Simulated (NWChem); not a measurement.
```json
[
 {"": "A", "SMILES": "CO/C=C/C", "formula": "C4H8O", "geometry optimised at": "PBE0/def2-SVP"},
 {"": "B", "SMILES": "CB(C#C)C#C", "formula": "C5H5B", "geometry optimised at": "PBE0/def2-SVP"},
 {"": "C", "SMILES": "[CH3][V]([F])([F])=[S]", "formula": "CH3F2SV", "geometry optimised at": "PBE0/def2-SVP"},
 {"": "D", "SMILES": "C(=C=C[SiH3])N", "formula": "C3H7NSi", "geometry optimised at": "PBE0/def2-SVP"}
]
```

Task: Rank by dipole moment, lowest first, as NWChem gives it at B97-D/6-31G*. Flexible species stand in one conformer each, which need not be the lowest.

Result: B (0.24 D), A (1.40 D), C (1.77 D), D (2.37 D)
